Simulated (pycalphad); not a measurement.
CALPHAD calculation (pycalphad, COST 507 light-alloy database (1999)), 1 atm. No gas phase is included, though pure Zn would boil below 1450 K. The data set is of 1999 and partly superseded. Diffusion is slow at the low end, where real alloys seldom reach equilibrium.

Question: How does the equilibrium phase assembly of Cu-1.12Zn (at.%) change on cooling from 1450 K to 350 K?

Answer: 
```json
[
 {"T (K)": "1353.9", "phases above": "liquid", "phases below": "fcc + liquid"},
 {"T (K)": "1352.4", "phases above": "fcc + liquid", "phases below": "fcc"}
]
```
Changes were sought between steps of 20 K, so a narrower field can be missed.
